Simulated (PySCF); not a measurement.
Gas-phase reaction: 4 SiCl3NH2 → N + 5 Cl2 + 2 SiH2ClNH2 + Si2N

Method: PySCF energies plus ideal-gas RRHO corrections (1 bar). † marks an energy on the PBE0/def2-TZVP geometry and frequencies. Open shells (unrestricted): N (multiplicity 4), Si2N (multiplicity 2); the rest are closed-shell singlets. Spin-orbit splitting is ignored; it lowers the true energy and changes the entropy of Si2N. B3LYP is the form with VWN-RPA correlation. SiCl3NH2, SiH2ClNH2: computed as isolated molecules; such fragments, hydroxides, amides, oligomers or adducts are transient or little studied in the gas.

B3LYP/def2-TZVP† gives ΔH°(298 K) = 2609 kJ.

Q: What do ωB97X-V/def2-TZVP†, PBE/def2-TZVP†, r2SCAN/def2-TZVP† give?

A: ωB97X-V/def2-TZVP†: 2824 kJ; PBE/def2-TZVP†: 2659 kJ; r2SCAN/def2-TZVP†: 2805 kJ. For scale, ΔH°(298 K) is 2609 kJ at this level, 2795 kJ at ωB97M-V/def2-TZVP†, and runs from 2448 to 2929 kJ over the 14 levels computed.
